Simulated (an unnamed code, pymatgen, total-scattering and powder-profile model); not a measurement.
# Polymorphs of SnH by powder diffraction

Simulated with pymatgen: kinematic powder X-ray diffraction, neutral independent atoms without anomalous dispersion, Lorentz-polarisation factor of an unpolarised beam without monochromator; isotropic B of 0.88 Å² (Sn) and 2.41 Å² (H). The library's third form-factor coefficient of Sn was corrected from 2.118 to 2.78.

Reference patterns for X-rays of λ = 0.2066 Å (the strongest 22 lines at most, each phase's strongest in the range = 100):

A. SnH: P4_2/mmc, a = 3.405 Å, c = 5.979 Å, 4 atoms in the cell, 5.74 g/cm³.

d 2.989 Å (25, 002), d 2.959 Å (100, 101), d 2.408 Å (28, 110), d 1.875 Å (28, 112), d 1.720 Å (21, 103), d 1.703 Å (10, 200), d 1.495 Å (3.4, 004), d 1.480 Å (13, 202), d 1.476 Å (26, 211), d 1.270 Å (7.5, 114), d 1.210 Å (13, 213), d 1.204 Å (3.1, 220), d 1.128 Å (4.8, 105), d 1.123 Å (4.8, 204), d 1.117 Å (4.6, 222), d 1.115 Å (4.6, 301), d 1.077 Å (4.0, 310), d 1.013 Å (6.2, 312), d 0.986 Å (2.8, 303), d 0.941 Å (4.5, 215), d 0.938 Å (2.2, 224), d 0.933 Å (4.3, 321)

B. SnH: I-4m2, a = 3.404 Å, c = 5.906 Å, 4 atoms in the cell, 5.81 g/cm³.

d 2.953 Å (24, 002), d 2.950 Å (100, 101), d 2.407 Å (28, 110), d 1.866 Å (28, 112), d 1.704 Å (21, 103), d 1.702 Å (11, 200), d 1.476 Å (3.3, 004), d 1.475 Å (13, 202), d 1.474 Å (26, 211), d 1.259 Å (7.3, 114), d 1.204 Å (13, 213), d 1.204 Å (3.1, 220), d 1.116 Å (4.7, 105), d 1.115 Å (4.7, 204), d 1.115 Å (4.6, 222), d 1.114 Å (4.6, 301), d 1.077 Å (4.0, 310), d 1.012 Å (6.3, 312), d 0.983 Å (2.8, 303), d 0.933 Å (4.4, 215), d 0.933 Å (2.2, 224), d 0.932 Å (4.4, 321)

All phases are invented structures, not known compounds.

Simulated profile: kinematic lines, pseudo-Voigt shape with a Gaussian part from the instrument and a Lorentzian part 0.9λ/(D cos θ) + 4ε tan θ from the sample; no absorption or asymmetry.

The scan: Cu Kα1 X-rays, λ = 1.5406 Å; 5° to 105° in steps of 0.013°; instrument width H² = U tan²θ + V tan θ + W with U = 0.00607, V = -0.00654, W = 0.00754 deg²; strongest peak 10000 counts, Poisson noise, background 5 % of it at low angle. Picked peaks:

| 2θ (°) | height |
| --- | --- |
| 30.270 | 100.0 |
| 37.317 | 21.4 |
| 48.763 | 18.7 |
| 53.764 | 19.1 |
| 62.980 | 23.2 |
| 75.474 | 3.8 |
| 79.531 | 7.5 |
| 87.397 | 8.4 |
| 91.414 | 1.9 |
| 99.189 | 3.1 |
| 103.099 | 1.6 |

**Question.** Which of the listed phases is the sample?

B (SnH, I-4m2): its lines 114 (d = 1.259 Å) at 75.47° stand free of the others.

The sample is form B alone (crystallites of 25 nm).

Measured cost of this study's runs, whether or not they are used above (SnH), all on 4 threads of Intel Xeon 6975P-C (Granite Rapids), shared host:

| program | run | level | atoms | k-mesh | cutoff | runs | wall time |
| --- | --- | --- | --- | --- | --- | --- | --- |
| pymatgen | X-ray powder pattern | – | – | – | – | 2 | 1 s each |
| unnamed code | cell relaxation | PBE | 4 | 8×8×5 | 420 eV | 1 | 4.5 s |
| unnamed code | cell relaxation | PBE | 2 | 11×11×11 | 420 eV | 1 | 8.4 s |

[A formula made up here can match a known compound.]
